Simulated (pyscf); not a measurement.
H₃Si–SiH₂–SiH₃ → H₂Si=SiH₂ + SiH₄ (elimination; singlet surface; Si–Si, H–Si broken, H–Si formed). Optimised with ωB97X-D3(BJ)/def2-SVP in PySCF. MP2 and CC: frozen core, UHF for open shells. ΔMP2 is the change of the MP2 total energy from the triple- to the quadruple-zeta basis. Energies in kcal/mol from the reactant's lowest minimum found.

```csv
level,barrier,reaction energy
r²SCAN/def2-TZVP,64.7,+51.0
B3LYP-D3(BJ)/def2-TZVP,65.8,+49.9
PBE0-D3(BJ)/def2-TZVP,64.5,+53.7
M06-2X/def2-TZVP,65.0,+50.5
ωB97M-D3(BJ)/def2-TZVP,65.2,+50.4
MP2/def2-QZVPP,68.2,+51.4
CCSD(T)/def2-TZVPP + ΔMP2(QZVPP),?,?
```

**Question.** Fill in the missing entries.

**Answer.** 
- CCSD(T)/def2-TZVPP + ΔMP2(QZVPP), barrier: 67.9
- CCSD(T)/def2-TZVPP + ΔMP2(QZVPP), reaction energy: +49.7

Of the functionals in the table, B3LYP-D3(BJ) is closest to CCSD(T)/def2-TZVPP + ΔMP2(QZVPP) in the barrier (2.1 kcal/mol apart) and PBE0-D3(BJ) least close (3.4 kcal/mol); that level has limits of its own. At the saddle there is also a short Si–Si contact that neither side keeps. One saddle was located; it need not be the lowest between these sides. The CCSD(T) − MP2 part came from the unnamed code, without density fitting, on the same reference.
